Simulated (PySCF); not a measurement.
C3H3BO3. Atoms are numbered in the order given.

```xyz
10

C     -0.6984     2.2477     0.0000
C     -0.3788     0.9585     0.0000
O     -1.2385    -0.1446     0.0000
B     -0.2170    -1.0850     0.0000
O     -0.3787    -2.4073     0.0000
C      0.8801     0.1271     0.0000
O      2.0476     0.3962     0.0000
H      0.1103     2.9800     0.0000
H     -1.7358     2.5872     0.0000
H      0.4503    -2.8964     0.0000
```
Charge 0, spin multiplicity 1.

The structure is a stationary point at PBE0-D3(BJ)/def2-SVP. The structure was generated by enumeration, and PubChem lists no compound with its InChIKey, so it may never have been made. The values are those of a single conformer.

Calculation: PySCF with HF/def2-TZVP.

Atomic charges (e):

```json
[
 {"atom": "C1", "meta-Löwdin": "-0.26", "Löwdin": "-0.15", "IAO": "-0.31"},
 {"atom": "C2", "meta-Löwdin": "0.18", "Löwdin": "-0.19", "IAO": "0.18"},
 {"atom": "O3", "meta-Löwdin": "…", "Löwdin": "0.35", "IAO": "-0.49"},
 {"atom": "B4", "meta-Löwdin": "…", "Löwdin": "-0.68", "IAO": "0.62"},
 {"atom": "O5", "meta-Löwdin": "-0.54", "Löwdin": "0.20", "IAO": "-0.58"},
 {"atom": "C6", "meta-Löwdin": "…", "Löwdin": "-0.16", "IAO": "0.28"},
 {"atom": "O7", "meta-Löwdin": "…", "Löwdin": "0.12", "IAO": "-0.43"},
 {"atom": "H8", "meta-Löwdin": "0.14", "Löwdin": "0.14", "IAO": "0.17"},
 {"atom": "H9", "meta-Löwdin": "0.13", "Löwdin": "0.13", "IAO": "0.16"},
 {"atom": "H10", "meta-Löwdin": "0.38", "Löwdin": "0.23", "IAO": "0.40"}
]
```

Task: What belongs in the gaps? (The exact figures need the calculation; the answer reports its results.)

Result: 
- O3, meta-Löwdin: -0.45
- B4, meta-Löwdin: 0.54
- C6, meta-Löwdin: 0.30
- O7, meta-Löwdin: -0.42

Computed Mayer and Wiberg (Löwdin basis) orders of the bonds:
| bond | Mayer | Wiberg |
|---|---|---|
| C1–C2 | 1.90 | 2.09 |
| C2–O3 | 0.93 | 1.32 |
| O3–B4 | 1.14 | 1.66 |
| B4–O5 | 1.30 | 2.05 |
| C2–C6 | 0.89 | 1.07 |
| B4–C6 | 0.92 | 0.99 |
| C6–O7 | 2.01 | 2.71 |
| C1–H8 | 0.95 | 0.88 |
| C1–H9 | 0.97 | 0.89 |
| O5–H10 | 0.85 | 0.93 |
